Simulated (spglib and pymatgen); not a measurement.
Tl₃B₃Se₁₀: one structure

The cell below is in an arbitrary setting: basis, origin, orientation and order of atoms are not standard.

```
CELL_PARAMETERS angstrom
     -0.50429     8.30402     0.00000
     -6.80693    -8.30402     0.00000
      5.58839     4.63691    14.35115
ATOMIC_POSITIONS crystal
  B  0.90565 0.99476 0.47285
  B  0.97175 0.03076 0.97775
  B  0.96865 0.32576 0.64865
  B  0.93545 0.61336 0.30345
  B  0.86935 0.57736 0.79855
  B  0.87245 0.28236 0.12765
  Se 0.25505 0.37836 0.66335
  Se 0.84485 0.35876 0.77855
  Se 0.79895 0.79176 0.51625
  Se 0.19465 0.82166 0.87425
  Se 0.14085 0.56866 0.22285
  Se 0.99625 0.24936 0.99775
  Se 0.58055 0.35306 0.27845
  Se 0.58535 0.51156 0.87175
  Se 0.00625 0.04156 0.10315
  Se 0.26055 0.25506 0.49785
  Se 0.02855 0.71606 0.44075
  Se 0.64645 0.78646 0.90205
  Se 0.83485 0.56656 0.67315
  Se 0.04215 0.81636 0.26005
  Se 0.58605 0.22976 0.11295
  Se 0.10355 0.53946 0.60365
  Se 0.70025 0.03946 0.55345
  Se 0.73755 0.06866 0.17265
  Se 0.81255 0.89206 0.33555
  Se 0.25575 0.09656 0.90455
  Tl 0.56265 0.14966 0.40915
  Tl 0.55585 0.52276 0.09275
  Tl 0.23845 0.72466 0.04235
  Tl 0.27845 0.45846 0.36715
  Tl 0.28525 0.08536 0.68355
  Tl 0.60265 0.88346 0.73395
```

Task: What is the symmetry of this crystal? Give space group, standard cell and sites.

Result: Triclinic, point group -1, Pearson symbol aP32; the primitive cell holds 32 atoms. Sites, in one of the equivalent choices of origin:

Space group P-1 (No. 2); a = 7.3112 Å, b = 8.3193 Å, c = 14.8623 Å, α = 103.96°, β = 94.70°, γ = 93.48°

| atom | site | symmetry | x | y | z |
|---|---|---|---|---|---|
| Tl | 2i | 1 | 0.3246 | 0.1825 | 0.4790 |
| Tl | 2i | 1 | 0.7336 | 0.5515 | 0.1542 |
| Tl | 2i | 1 | 0.9859 | 0.1212 | 0.2046 |
| B | 2i | 1 | 0.3629 | 0.9141 | 0.0896 |
| B | 2i | 1 | 0.2612 | 0.7131 | 0.2395 |
| B | 2i | 1 | 0.1060 | 0.6209 | 0.4153 |
| Se | 2i | 1 | 0.2239 | 0.0591 | 0.0164 |
| Se | 2i | 1 | 0.5315 | 0.7574 | 0.0139 |
| Se | 2i | 1 | 0.4775 | 0.0632 | 0.2150 |
| Se | 2i | 1 | 0.1643 | 0.7400 | 0.1096 |
| Se | 2i | 1 | 0.4801 | 0.1631 | 0.7155 |
| Se | 2i | 1 | 0.2991 | 0.4646 | 0.2248 |
| Se | 2i | 1 | 0.0701 | 0.7904 | 0.3347 |
| Se | 2i | 1 | 0.3413 | 0.5013 | 0.3903 |
| Se | 2i | 1 | 0.1406 | 0.7486 | 0.5526 |
| Se | 2i | 1 | 0.1404 | 0.5188 | 0.6281 |

The structure is the DFT-relaxed one (GGA, GGA+U or r2SCAN) of Materials Project entry mp-542058. (spglib and pymatgen; tolerance 0.01 Å.)
